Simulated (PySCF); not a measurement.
Gas-phase reaction: 2 B₂H₆ + B₃N₃Cl₃H₃ ⇌ BCl₃.NH₃ + 4 BH₂ + 2 HBNH

Computed with PySCF and rigid-rotor harmonic-oscillator thermochemistry at 1 bar. † marks an energy on the PBE0/def2-TZVP geometry and frequencies; other levels use their own. MP2 freezes the core. 6-31G* has spherical d functions here. Open shells (unrestricted): BH₂ (multiplicity 2); the rest are closed-shell singlets. B3LYP is the form with VWN-RPA correlation. Adducts (BCl₃.NH₃) have no counterpoise correction, and HF, PBE, BLYP, B3LYP and PBE0 lack dispersion. BCl₃.NH₃, HBNH: computed as isolated molecules; such fragments, hydroxides, amides, oligomers or adducts are transient or little studied in the gas. MP2 isn't extrapolated to the basis-set limit.

```tsv
level	ΔH°(298 K), kJ
B3LYP/6-31G*	(withheld)
HF/def2-TZVP†	1429
M06-2X/def2-TZVP†	(withheld)
MP2/def2-TZVPP†	1756
PBE0/def2-SVP†	(withheld)
ωB97M-V/def2-TZVP†	1800
```

Q: Fill in the missing entries.

A: 
- B3LYP/6-31G*, ΔH°(298 K), kJ: 1757
- M06-2X/def2-TZVP†, ΔH°(298 K), kJ: 1770
- PBE0/def2-SVP†, ΔH°(298 K), kJ: 1846
